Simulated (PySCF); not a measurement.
Precursor series Hf OH-NH2. Isolated molecules, 0 K electronic values unless said otherwise. One relaxed conformer stands for each flexible species; it need not be the lowest.

The charge on the central atom (Mulliken) from two functionals at the same geometries (BP86-D3(BJ)/def2-SVP), both in PySCF: PBE-D3(BJ)/def2-TZVP and B3LYP-D3(BJ)/def2-TZVP. B3LYP has the VWN-RPA correlation part, as in Gaussian. 

| species | PBE-D3(BJ)/def2-TZVP (e) |
|---|---|
| 0 of 4 OH replaced by NH2 | 1.43 |
| 2 of 4 OH replaced by NH2 ([Hf(OH)2(NH2)2]) | 1.29 |
| 3 of 4 OH replaced by NH2 ([Hf(OH)(NH2)3]) | 1.24 |
| 4 of 4 OH replaced by NH2 ([Hf(NH2)4]) | 1.21 |

Problem. What does B3LYP-D3(BJ)/def2-TZVP give for each?

Solution. 
- 0 of 4 OH replaced by NH2: 1.64
- 2 of 4 OH replaced by NH2 ([Hf(OH)2(NH2)2]): 1.50
- 3 of 4 OH replaced by NH2 ([Hf(OH)(NH2)3]): 1.44
- 4 of 4 OH replaced by NH2 ([Hf(NH2)4]): 1.40
Over these rows, drawn at random from the members with no instability flagged (it was tested for open shells, ions and some series alone), PBE minus B3LYP-D3(BJ): mean -0.20 e, from -0.21 e to -0.20 e.
